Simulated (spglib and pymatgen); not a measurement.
Space group Pbcn (No. 60); a = 4.4747 Å, b = 11.2854 Å, c = 4.7596 Å, α = 90.00°, β = 90.00°, γ = 90.00°

```tsv
atom	site	symmetry	x	y	z
Ta	4c	.2.	0.0000	0.1682	0.2500
Al	4c	.2.	0.0000	0.4351	0.2500
O	8d	1	0.2676	0.0572	0.0767
O	8d	1	0.2258	0.3130	0.0813
```

Problem. Generate every atomic position in the conventional cell.

Solution. 24 atoms, in fractional coordinates:

```json
[
 {"atom": "Ta", "x": "0.0000", "y": "0.1682", "z": "0.2500"},
 {"atom": "Ta", "x": "0.0000", "y": "0.8318", "z": "0.7500"},
 {"atom": "Ta", "x": "0.5000", "y": "0.3318", "z": "0.7500"},
 {"atom": "Ta", "x": "0.5000", "y": "0.6682", "z": "0.2500"},
 {"atom": "Al", "x": "0.0000", "y": "0.4351", "z": "0.2500"},
 {"atom": "Al", "x": "0.0000", "y": "0.5649", "z": "0.7500"},
 {"atom": "Al", "x": "0.5000", "y": "0.0649", "z": "0.7500"},
 {"atom": "Al", "x": "0.5000", "y": "0.9351", "z": "0.2500"},
 {"atom": "O", "x": "0.2324", "y": "0.4428", "z": "0.5767"},
 {"atom": "O", "x": "0.2324", "y": "0.5572", "z": "0.0767"},
 {"atom": "O", "x": "0.2676", "y": "0.0572", "z": "0.0767"},
 {"atom": "O", "x": "0.2676", "y": "0.9428", "z": "0.5767"},
 {"atom": "O", "x": "0.7324", "y": "0.0572", "z": "0.4233"},
 {"atom": "O", "x": "0.7324", "y": "0.9428", "z": "0.9233"},
 {"atom": "O", "x": "0.7676", "y": "0.4428", "z": "0.9233"},
 {"atom": "O", "x": "0.7676", "y": "0.5572", "z": "0.4233"},
 {"atom": "O", "x": "0.2258", "y": "0.3130", "z": "0.0813"},
 {"atom": "O", "x": "0.2258", "y": "0.6870", "z": "0.5813"},
 {"atom": "O", "x": "0.2742", "y": "0.1870", "z": "0.5813"},
 {"atom": "O", "x": "0.2742", "y": "0.8130", "z": "0.0813"},
 {"atom": "O", "x": "0.7258", "y": "0.1870", "z": "0.9187"},
 {"atom": "O", "x": "0.7258", "y": "0.8130", "z": "0.4187"},
 {"atom": "O", "x": "0.7742", "y": "0.3130", "z": "0.4187"},
 {"atom": "O", "x": "0.7742", "y": "0.6870", "z": "0.9187"}
]
```

Coordinates from mp-8898 of the Materials Project (computed, not measured). Analysis: spglib and pymatgen, 0.01 Å.
